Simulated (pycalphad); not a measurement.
Computed with pycalphad from the COST 507 light-alloy database (1999), at 1 atm. The data set is of 1999 and partly superseded. Diffusion is slow at the low end, where real alloys seldom reach equilibrium.

Question: How does the equilibrium phase assembly of Mo-7.212Ti (wt.%) change on cooling from 2827 °C to 227 °C?

Answer: 
| T (°C) | phases above | phases below |
|---|---|---|
| 2524.6 | liquid | bcc + liquid |
| 2468.3 | bcc + liquid | bcc |
Changes were sought between steps of 100 K, so a narrower field can be missed.
